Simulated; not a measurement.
Variants of one calculation on Mg2ZnO3 (P1, 6 atoms in the cell)

```xyz
6
Lattice="3.0330 0.0000 0.0000 -1.5165 2.6267 0.0000 0.0000 0.0000 7.4033" Properties=species:S:1:pos:R:3 pbc="T T T"
Mg    -0.0382     1.8236     4.9052
Mg     1.5613     0.9089     2.5228
Zn     0.0207    -0.0496    -0.0449
O      0.0186     1.7307     1.2499
O      1.4801     0.7947     6.1410
O     -0.0095     0.0451     3.7343
```

Base run A: HSE06, self-consistent single point.

Its settings: basis.ecutwfc = 420 eV; kpoints.mp_grid.grid = 5 5 2; hamiltonian.xc = hse06; hamiltonian.pseudopotentials = {kind: paw}, with the files named one by one; scf.occupations.method = fermi_dirac; scf.occupations.width = 0.05 eV.

The starting cell comes from a database of computed structures (which also holds hypothetical and non-ambient phases and stackings), without a prior relaxation at this level. Its atoms were displaced at random from the sites of space group no. 164. In the base run, with a pressure of about -6 GPa the cell is away from its equilibrium volume at this level. In the base run, forces exceed 1 eV/Å. The program's pressure includes its estimate of the finite-basis (Pulay) stress.

ΔF is the free energy per atom less that of run A. A dash stands where there is no value to compare (another energy zero or no entropy term, no result, no spin, no clean gap, or a mesh too coarse for one). Absolute energies have different zeros for different potentials, functionals, Hubbard and dispersion terms and are not compared across them.

Runs:
- B: hamiltonian.xc: hse06 → pbesol; hamiltonian.pseudopotentials: {kind: paw}, with the files named one by one → {kind: paw} (the program's default PAW files) [PBEsol]
- C: hamiltonian.xc: hse06 → pbe0 [PBE0]
- D: scf.convergence.dr2_threshold: default (1e-07 eV) → 1e-05 eV
- E: scf.mixing.preconditioner: default (the program chose none) → kerker; scf.mixing.q_tf: default → 0.2
- F: scf.mixing.algorithm: default (the program chose MSR1) → anderson; scf.mixing.ndim: default → 12
- G: scf.exx.singularity: default → none

```tsv
run	ΔF (meV/atom)	pressure (GPa)	largest force (eV/Å)	gap on the mesh (eV)	rough core time (s)
A	0.00	-5.67	1.168	4.418	100
B	–	-4.96	1.162	2.576	6
C	–	-5.68	1.172	5.147	100
D	0.00	-5.67	1.168	4.418	90
E	0.00	-5.67	1.168	4.418	80
F	0.00	-5.67	1.168	4.418	90
G	–	-5.68	1.168	4.418	90
```

Run G against A: The pressure moves little (-5.67 to -5.68 GPa), the largest force stays at 1.168 eV/Å and the gap on the mesh stays at 4.418 eV.

Run C against A: The pressure hardly changes (-5.67 to -5.68 GPa), the largest force moves little (1.168 to 1.172 eV/Å) and the gap on the mesh goes from 4.418 to 5.147 eV.

Keys are those of the program.
